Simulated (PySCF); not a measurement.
Gas-phase reaction: ZrCl₂(OH)₂ + 4 Cl + ZrO₂ = 2 ZrOCl₂ + 2 HOCl

Energies from PySCF (xtb for GFN2), thermal terms from the rigid-rotor harmonic-oscillator model, ideal gas at 1 bar. † marks an energy on the PBE0/def2-TZVP geometry and frequencies; other levels use their own. MP2 and CCSD(T) freeze the core. Open shells (unrestricted): Cl (multiplicity 2); the rest are closed-shell singlets. GFN2 has no spin-polarisation term. Spin-orbit splitting is ignored; it lowers the true energy and changes the entropy of Cl. Zr: scalar-relativistic def2 core potential, no spin-orbit coupling. ZrCl₂(OH)₂, ZrOCl₂: computed as isolated molecules; such fragments, hydroxides, amides, oligomers or adducts are transient or little studied in the gas. MP2 isn't extrapolated to the basis-set limit. CCSD(T) isn't extrapolated to the basis-set limit. Warning, large T1 diagnostic: ZrO₂ (CCSD(T)/def2-TZVPP†).

```
level                ΔH°(298 K), kJ
-------------------  --------------
CCSD(T)/def2-TZVPP†            -430
GFN2-xTB                          …
HF/def2-TZVP†                  -167
MP2/def2-TZVPP†                -469
PBE/def2-SVP                   -471
r2SCAN/def2-TZVP†                 …
ωB97M-V/def2-TZVP†                …
```

**Question.** What belongs in the gaps?

**Answer.** 
- GFN2-xTB, ΔH°(298 K), kJ: -647
- r2SCAN/def2-TZVP†, ΔH°(298 K), kJ: -463
- ωB97M-V/def2-TZVP†, ΔH°(298 K), kJ: -480
